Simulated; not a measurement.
# A defect in a wire: zigzag graphene nanoribbon (N = 3, H edges), vacancy of one C

Aim: how much does this defect scatter, and at which energies?

Program: an electronic-structure code. Level of theory: DFT PBE, plane waves, PAW; relaxation of a wire's period, in the first sound run; inputs show where later runs differ. Results are calculated unless marked as measured.

Most raw output is cut from this account.

## 1. The starting structure

The cell holds 8 atoms: 2 H and 6 C. Cell: a = 14.110 Å, b = 7.000 Å, c = 2.460 Å, α = 90.0°, β = 90.0°, γ = 90.0°. Vacuum lies along a and b. The structure's axis is c.

## 2. The relaxed wire

Band widths follow the bond lengths, so the wire is relaxed first. The atoms and the third cell vector are free; the box across stays fixed as vacuum. Moments are seeded so that a magnetic state can form if it lies lower. A Fermi-Dirac smearing is set since the result may be a metal. The pressure printed is a third of the stress's trace over the whole box, vacuum included; only the stress along the axis is relaxed.

input.yaml

```yaml
crystal:
  lattice:
    - [14.11, 0.0, 0.0]
    - [0.0, 7.0, 0.0]
    - [0.0, 0.0, 2.4595121467]
  atoms:
    - { symbol: H, position: [0.248051028, 0.5, 0.0] }
    - { symbol: C, position: [0.32388377, 0.5, 0.0], spin: 0.5 }
    - { symbol: C, position: [0.525159461, 0.5, 0.0] }
    - { symbol: C, position: [0.625797307, 0.5, 0.0] }
    - { symbol: C, position: [0.374202693, 0.5, 0.5] }
    - { symbol: C, position: [0.474840539, 0.5, 0.5] }
    - { symbol: C, position: [0.67611623, 0.5, 0.5], spin: -0.5 }
    - { symbol: H, position: [0.751948972, 0.5, 0.5] }
magnetization:
  spin_polarized: true
kpoints:
  mp_grid: { grid: [1, 1, 33] }
scf:
  occupations: { method: fermi_dirac, width: 0.05 }
hamiltonian:
  xc: pbe
relax:
  cell: { fix: [a, b, alpha, beta, gamma] }
  max_steps: 60
```

Launch:

```
dft run input.yaml --threads 4 --pin off --max-ram 16384MiB --backend cpu --events-out ev --progress --plain --runs-dir out
```

Run time: 37 s. Hardware: 4 threads of Arm Neoverse V1, shared host; peak memory 0.57 GiB; 2.4 min of CPU time.

The steps of the relaxation:

```csv
step,energy less that of the first step (eV),largest force component (eV/Å),pressure (GPa),volume (Å³)
1,0.0000,1.7448,0.42,242.93
2,-0.0508,0.8487,0.12,243.25
3,-0.0650,0.0386,0.11,243.04
4,-0.0650,0.0038,0.00,243.29
5,-0.0650,0.0004,0.03,243.22
6*,-0.0652,0.0003,0.03,243.22
```

Relaxation steps marked * repeat the geometry before them on a plane-wave basis chosen anew for their cell, so energy and pressure can jump there.

Forces are held to the 4 operations that the run works with; a distortion that breaks them can't arise in this run.

```csv
cell as run,before,after,change
c (Å),2.460,2.463,+0.1 %
```

The atoms that moved most (Å, along periodic axes as changes of fractional coordinates times the final cell, across vacuum about the mean position):

```csv
atom,dx,dy,dz,length
C5,-0.025,0.000,0.000,0.025
C4,0.025,0.000,0.000,0.025
H8,0.017,0.000,0.000,0.017
H1,-0.017,0.000,0.000,0.017
C2,0.005,0.000,0.000,0.005
C7,-0.005,0.000,0.000,0.005
```

Numbers from this step:

| Property | Result |
| --- | --- |
| energy at zero smearing | -1537.0228 eV |
| absolute moment | 0.6440 μB |
| cell length along the wire | 2.463 Å |

The cell's length comes to 2.463 Å with an absolute moment of 0.64 μB a cell.

## 3. Bands of the perfect wire

This step: DFT PBE, plane waves, PAW; channels and complex bands of a perfect wire.

At the relaxed period the Bloch states of the perfect wire are found at each energy: those that move forward count the open channels, and those that decay describe how a disturbance dies away inside the wire itself. An energy step of 0.035 eV is under the 0.039 eV that the program asks for its thermal average at 300 K.

input.yaml

```yaml
crystal:
  lattice:
    - [14.11, 0.0, 0.0]
    - [0.0, 7.0, 0.0]
    - [0.0, 0.0, 2.4625019832]
  atoms:
    - { symbol: H, position: [0.246839173, 0.5, 0.0] }
    - { symbol: C, position: [0.324247286, 0.5, 0.0], spin: 0.14 }
    - { symbol: C, position: [0.524891315, 0.5, 0.0], spin: -0.08 }
    - { symbol: C, position: [0.627542613, 0.5, 0.0], spin: 0.07 }
    - { symbol: C, position: [0.372457362, 0.5, 0.5], spin: -0.07 }
    - { symbol: C, position: [0.47510864, 0.5, 0.5], spin: 0.08 }
    - { symbol: C, position: [0.675752722, 0.5, 0.5], spin: -0.14 }
    - { symbol: H, position: [0.753160888, 0.5, 0.5] }
magnetization:
  spin_polarized: true
kpoints:
  mp_grid: { grid: [1, 1, 33] }
scf:
  occupations: { method: fermi_dirac, width: 0.05 }
hamiltonian:
  xc: pbe
output:
  transmission:
    e_range: [-1.26, 1.26]
    de: 0.035
    kmesh: [1, 1]
    reduced_basis: true
    leads: [[0, 0]]
basis:
  ecutwfc: "350 eV"
```

It took 25 min on 4 threads; peak memory 4.1 GiB; 1.5 h of CPU time.

This step gave:

```
energy at zero smearing                                         : -1536.8449 eV
absolute moment                                                 : 0.6425 μB
channels at the energy nearest the Fermi level, spin up         : 0
channels at the energy nearest the Fermi level, spin down       : 0
conductance of the lead as this run defines it                  : 1.19e-4 G₀
slowest decay in the lead at the energy nearest the Fermi level : 0.0653 Å⁻¹
```

Open channels of the lead against energy, zero at the Fermi level:

```csv
energy (eV),spin up,spin down
-1.190,1,1
-1.085,1,1
-1.015,1,1
-0.910,1,1
-0.805,1,1
-0.700,1,1
-0.595,1,1
-0.490,1,1
-0.385,1,1
-0.315,2,2
-0.210,0,0
-0.105,0,0
0.000,0,0
0.105,0,0
0.210,0,0
0.315,1,1
0.385,1,1
0.490,1,1
0.595,1,1
0.700,1,1
0.805,1,1
0.910,1,1
1.015,1,1
1.085,1,1
1.190,1,1
```

Spin up; the slowest values at each energy, most degenerate partners merged, listed up to 1.5 1/Å. Table of Im kz of the slowest decaying states by energy, zero at the Fermi level:

```csv
energy (eV),decay 1 (Å⁻¹),decay 2 (Å⁻¹),decay 3 (Å⁻¹),decay 4 (Å⁻¹)
-1.190,0.138,0.401,0.453,0.471
-1.015,0.138,0.410,0.457,0.474
-0.805,0.130,0.420,0.462,0.477
-0.595,0.110,0.429,0.467,0.479
-0.385,0.0390,0.437,0.471,0.481
-0.210,0.0416,0.103,0.443,0.474
0.000,0.0653,0.106,0.449,0.476
0.210,0.0479,0.0717,0.455,0.479
0.385,0.0805,0.459,0.480,0.485
0.595,0.117,0.463,0.481,0.485
0.805,0.131,0.466,0.482,0.485
1.015,0.135,0.469,0.482,0.484
1.190,0.134,0.471,0.481,0.483
```

Spin down; the slowest values at each energy, most degenerate partners merged, listed up to 1.5 1/Å. The Im kz of the slowest decaying states by energy, zero at the Fermi level:

```
energy (eV)  decay 1 (Å⁻¹)  decay 2 (Å⁻¹)  decay 3 (Å⁻¹)  decay 4 (Å⁻¹)
     -1.190          0.138          0.401          0.453          0.471
     -1.015          0.138          0.410          0.457          0.474
     -0.805          0.130          0.420          0.462          0.477
     -0.595          0.110          0.429          0.467          0.479
     -0.385         0.0391          0.437          0.471          0.481
     -0.210         0.0416          0.103          0.443          0.474
      0.000         0.0653          0.106          0.449          0.476
      0.210         0.0478         0.0717          0.455          0.479
      0.385         0.0805          0.459          0.480          0.485
      0.595          0.117          0.463          0.481          0.485
      0.805          0.131          0.466          0.482          0.485
      1.015          0.135          0.469          0.482          0.484
      1.190          0.134          0.471          0.481          0.483
```

By hand: the program gives 9.3603 × 10^9 S/m² over the cell's cross-section of 98.77 Å² = 9.877 × 10^-19 m², so one cell conducts 9.245 × 10^-9 S. Divided by G0 = 2e²/h = 7.748 × 10^-5 S this is 1.2e-4 G0, a resistance of 1.1e5 kΩ.

At the computed energy nearest the Fermi level there are 0 spin-up and 0 spin-down channels, and the thermal average gives 1.2e-4 G₀.

## 4. Relaxation of the scattering region

This step: DFT PBE, plane waves, PAW; relaxation of a junction in a wire, ends held.

System of this step: zigzag graphene nanoribbon (N = 3, H edges), vacancy of one C. The cell holds 71 atoms: 18 H and 53 C. Its edges and angles: a = 14.110 Å, b = 7.000 Å, c = 22.163 Å, α = 90.0°, β = 90.0°, γ = 90.0°. Regions: held atoms, 48 atoms (12 H and 36 C); free atoms, 23 atoms (6 H and 17 C). Vacuum lies along a and b. The structure's axis is c.

23 atoms at the defect are free to relax, while 48 stay where the perfect wire has them, so that the ends still repeat as a lead. The cutoff is set under the files' recommended one to save time.

input.yaml

```yaml
crystal:
  lattice:
    - [14.11, 0.0, 0.0]
    - [0.0, 7.0, 0.0]
    - [0.0, 0.0, 22.162517849]
  atoms:
    - { symbol: H, position: [0.246839173, 0.5, 0.0] }
    - { symbol: C, position: [0.324247286, 0.5, 0.0], spin: 0.14 }
    - { symbol: C, position: [0.524891315, 0.5, 0.0], spin: -0.08 }
    - { symbol: C, position: [0.627542613, 0.5, 0.0], spin: 0.07 }
    - { symbol: C, position: [0.372457362, 0.5, 0.055555556], spin: -0.07 }
    - { symbol: C, position: [0.47510864, 0.5, 0.055555556], spin: 0.08 }
    - { symbol: C, position: [0.675752722, 0.5, 0.055555556], spin: -0.14 }
    - { symbol: H, position: [0.753160888, 0.5, 0.055555556] }
[... 59 atom lines left out ...]
    - { symbol: C, position: [0.372457362, 0.5, 0.944444444], spin: -0.07 }
    - { symbol: C, position: [0.47510864, 0.5, 0.944444444], spin: 0.08 }
    - { symbol: C, position: [0.675752722, 0.5, 0.944444444], spin: -0.14 }
    - { symbol: H, position: [0.753160888, 0.5, 0.944444444] }
magnetization:
  spin_polarized: true
kpoints:
  mp_grid: { grid: [1, 1, 2] }
scf:
  occupations: { method: fermi_dirac, width: 0.1 }
hamiltonian:
  xc: pbe
relax:
  constraints:
    - { sites: [0, 1, 2, 3, 4, 5, 6, 7, 8, 9, 10, 11, 12, 13, 14, 15, 16, 17, 18, 19, 20, 21, 22, 23, 47, 48, 49, 50, 51, 52, 53, 54, 55, 56, 57, 58, 59, 60, 61, 62, 63, 64, 65, 66, 67, 68, 69, 70] }
  f_tol: 0.06
  max_steps: 35
basis:
  ecutwfc: "350 eV"
```

Elapsed: 9 min, on 4 threads; peak memory 5.1 GiB; 34 min of CPU time.

Relaxation path:

```csv
step,energy less that of the first step (eV),largest force component (eV/Å)
1,0.0000,2.1324
2,-0.5213,0.8369
3,-0.7217,0.9668
4,-0.7712,0.7322
5,-0.8106,0.4635
6,-0.9167,1.6536
7,-1.5754,2.4287
8,-2.3063,1.5043
9,-2.6237,0.5139
10,-2.7061,0.3787
11,-2.7301,0.4100
12,-2.7397,0.0927
13,-2.7409,0.0291
```

The atoms that moved most (Å):

```
atom      dx      dy      dz  length
 H32  -0.707  -0.018   0.787   1.058
 C31  -0.584  -0.007   0.295   0.654
 H39   0.397  -0.016   0.294   0.494
 C38   0.399  -0.013   0.245   0.468
 C35   0.209  -0.055  -0.233   0.318
 C37   0.272  -0.005  -0.112   0.295
 H40   0.181  -0.003  -0.167   0.246
 C36   0.236  -0.003  -0.058   0.243
```

This step gave:

| Property | Result |
| --- | --- |
| energy at zero smearing | -13574.7398 eV |
| total moment | -0.4306 μB |
| absolute moment | 5.530 μB |

Site moment by element, in μB:

```
element  atoms    mean  spread (r.m.s.)   least  largest
      H     18  -0.001            0.003  -0.010    0.002
      C     53  -0.002            0.045  -0.259    0.045
```

The atoms farthest from the mean of their element:

| atom | x, y, z (Å) | site moment (μB) |
| --- | --- | --- |
| C38 | 9.93, 3.49, 11.33 | -0.259 |
| C46 | 9.62, 3.50, 13.62 | -0.073 |
| C49 | 4.58, 3.50, 14.78 | 0.045 |
| C54 | 9.53, 3.50, 16.01 | -0.050 |
| C34 | 4.70, 3.50, 9.86 | 0.044 |
| C57 | 4.58, 3.50, 17.24 | 0.041 |
| C41 | 4.75, 3.50, 12.24 | 0.041 |
| C10 | 4.58, 3.50, 2.46 | 0.041 |

The largest force component on a free atom ends at 0.029 eV/Å, under the limit of 0.06.  2 atoms of the wire itself, hydrogen apart, moved by over 0.45 Å, up to 0.65 Å.

(Continued in part 2 of 2.)

[Logs are printed without paths, hosts, clocks, repeated set-up lines and the standing remarks that a program may print on its own settings, such as how far it seeks lower states.]

[Hosts, paths, dates, database ids (printed as entryN), source tags and the programs' standing remarks are cut or masked in the printed files.]
